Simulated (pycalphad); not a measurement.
## Mg-Al-Mn at 925 K

Source of the numbers: pycalphad with the COST 507 light-alloy database (1999); pressure 1 atm. The data set is of 1999 and partly superseded. Amounts are mole fractions of atoms.

Problem. Which three-phase equilibria does the isothermal section hold for x(Al) up to 0.3 and x(Mn) up to 0.3?

Solution. 
| three-phase field | corner 1 (Al, Mn in wt.%) | corner 2 (Al, Mn in wt.%) | corner 3 (Al, Mn in wt.%) |
|---|---|---|---|
| AL8MN5_D810 + β-Mn + liquid | 32.4, 67.6 | 26.0, 74.0 | 5.8, 0.40 |
| AL8MN5_D810 + hcp + liquid | 41.4, 58.6 | 43.3, 55.8 | 24.0, 0.38 |
| AL11MN4 + hcp + liquid | 57.5, 42.5 | 46.1, 53.0 | 30.2, 0.43 |
| α-Mn + β-Mn + liquid | 0.74, 99.26 | 1.3, 98.7 | <0.01, 2.0 |
Found on a grid of 20 by 20 compositions; narrower fields can be missed.

Database names, with the compositions (at.%) that they take in these runs: AL8MN5_D810: Al 49-59 Mn 41-51; AL11MN4: Al 73 Mn 27.
